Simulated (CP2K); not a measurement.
Input and output of a self-consistent single point for the (001) slab of Ti (cut from a parent of space group no. 194; 4 atoms in the cell) (CP2K).

Method of the run: PBE, GPW, TZVP-MOLOPT-SR-GTH basis, GTH-PBE potentials (GTH_POTENTIALS) (CP2K).

The change in words: atoms moved at random. Reference geometry:
```yaml
crystal:
  lattice:
    - [2.93221, 0.00000, 0.00000]
    - [-1.46610, 2.53937, 0.00000]
    - [0.00000, 0.00000, 16.96130]
  atoms:
    - { symbol: Ti, position: [0.33333, 0.66667, 0.29479] }
    - { symbol: Ti, position: [0.66667, 0.33333, 0.43160] }
    - { symbol: Ti, position: [0.33333, 0.66667, 0.56841] }
    - { symbol: Ti, position: [0.66667, 0.33333, 0.70521] }
```

Reference input (self-consistent single point, DFT PBE, GPW, TZVP-MOLOPT-SR-GTH basis, GTH-PBE potentials (GTH_POTENTIALS)): CUTOFF = 600 Ry; REL_CUTOFF = 50 Ry; SMEAR/METHOD = GAUSSIAN; SIGMA = 0.272 eV; KPOINTS/SCHEME = MONKHORST-PACK 9 9 1; XC_FUNCTIONAL = PBE; Ti/BASIS_SET = TZVP-MOLOPT-SR-GTH-q12; Ti/POTENTIAL = GTH-PBE-q12; METHOD = GPW; EPS_DEFAULT = 1e-10; NGRIDS = 5; SCF_GUESS = ATOMIC. This run's input differs from it in these lines:

```diff
@@ -70,6 +70,6 @@
       SCALED
-      Ti       0.33333300     0.66666700     0.29478900
-      Ti       0.66666700     0.33333300     0.43160000
-      Ti       0.33333300     0.66666700     0.56840600
-      Ti       0.66666700     0.33333300     0.70521100
+      Ti       0.33814700     0.66422500     0.29238700
+      Ti       0.65320100     0.30463400     0.42844000
+      Ti       0.33473200     0.67992700     0.57236400
+      Ti       0.67391900     0.35121300     0.70681500
     &END COORD
```

The program printed (abridged):

```
 SCF WAVEFUNCTION OPTIMIZATION

  Step     Update method      Time    Convergence         Total energy    Change
     1 NoMix/Diag. 0.30E+00      -     0.77570293      -233.6968770763 -2.34E+02
     2 Broy./Diag. 0.30E+00      -     0.30330803      -233.4341033926  2.63E-01
     3 Broy./Diag. 0.30E+00      -     0.21786646      -232.8337650351  6.00E-01
     4 Broy./Diag. 0.30E+00      -     0.10734137      -232.9986640642 -1.65E-01
     5 Broy./Diag. 0.30E+00      -     0.09219671      -232.7510500291  2.48E-01
     6 Broy./Diag. 0.30E+00      -     0.01295245      -232.7321178315  1.89E-02
   [... 15 lines left out ...]
    22 Broy./Diag. 0.30E+00      -     0.00000474      -232.7296130795 -5.25E-05
    23 Broy./Diag. 0.30E+00      -     0.00000286      -232.7296252450 -1.22E-05
    24 Broy./Diag. 0.30E+00      -     0.00000131      -232.7296408953 -1.57E-05
    25 Broy./Diag. 0.30E+00      -     0.00000082      -232.7296261486  1.47E-05
  *** SCF run converged in    25 steps ***

  Overlap energy of the core charge distribution:               0.00000000000000
  Self energy of the core charge distribution:               -427.59631595198380
  Core Hamiltonian energy:                                    108.82596945474018
  Hartree energy:                                             115.26621859009119
  Exchange-correlation energy:                                -29.21471723577001
  Smearing free energy correction:                             -0.01078100608812
  Fermi energy:                                                 0.15669251376377

  Total energy:                                              -232.72962614861865
  Total energy (extrapolated to sigma->0):                   -232.72423564557459

   [... lines left out ...]

 STRESS| Analytical stress tensor [bar]
 STRESS|                        x                   y                   z
 STRESS|      x       -1.97322174377E+04   2.32428918621E+02   4.34031587596E+02
 STRESS|      y        2.32428918621E+02  -1.32508080499E+04  -4.60966335019E+02
 STRESS|      z        4.34031587596E+02  -4.60966335019E+02  -2.60548338156E+04
 STRESS| 1/3 Trace                                            -1.96792864344E+04
```

The run converged in 25 iterations. Against the reference run the free energy falls by 5.8 meV/atom and the largest force goes from 0.620 to 0.437 eV/Å.

The starting cell comes from a database of computed structures (which also holds hypothetical and non-ambient phases and stackings), without a prior relaxation at this level. The slab is cut from that crystal, and its faces are unrelaxed. Its lattice was rescaled in the plane by a random factor within 2.5 % of one. For this run, on top of that: atoms moved at random. Spin polarisation is off. Values carry the incompleteness of an atom-centred basis.

Cost on one core of a shared machine: roughly 3 min.
